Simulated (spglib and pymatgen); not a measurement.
Simulated powder pattern, Cu Kα1, λ = 1.54056 Å (kinematic, ideal powder, no thermal factors, no anomalous dispersion; the 14 strongest lines at most, above 1 %, up to 2θ = 90°):

```csv
2θ (°),I/Imax (%)
18.07,27
18.09,44
28.86,16
31.20,100
31.62,29
32.40,74
36.60,40
39.39,19
41.78,58
47.61,24
49.19,21
51.78,25
56.29,21
62.55,19
```

**Question.** Pick the candidate that matches the pattern.
(A) K3Na(MoO4)2, C2/c (No. 15), a = 10.6675 Å, b = 6.1468 Å, c = 15.5197 Å, α = γ = 90.00°, β = 90.06°
(B) KNaMnO2, Cccm (No. 66), a = 9.4520 Å, b = 9.8123 Å, c = 7.0559 Å, α = β = γ = 90.00°
(C) NaMnPO4, Pnma (No. 62), a = 10.6457 Å, b = 6.4079 Å, c = 5.0649 Å, α = β = γ = 90.00°
(D) K3Na(SeO4)2, C2/c (No. 15), a = 10.0674 Å, b = 5.8633 Å, c = 15.0043 Å, α = γ = 90.00°, β = 90.47°

**Answer.** B, KNaMnO2, Cccm (No. 66), a = 9.4520 Å, b = 9.8123 Å, c = 7.0559 Å, α = β = γ = 90.00°

Other candidates: NaMnPO4, DFT-relaxed, Materials Project mp-775855; K3Na(MoO4)2, DFT-relaxed, Materials Project mp-557669; K3Na(SeO4)2, DFT-relaxed, Materials Project mp-17839.

Coordinates from mp-559242 of the Materials Project (computed, not measured). Worked out with spglib and pymatgen to 0.01 Å.
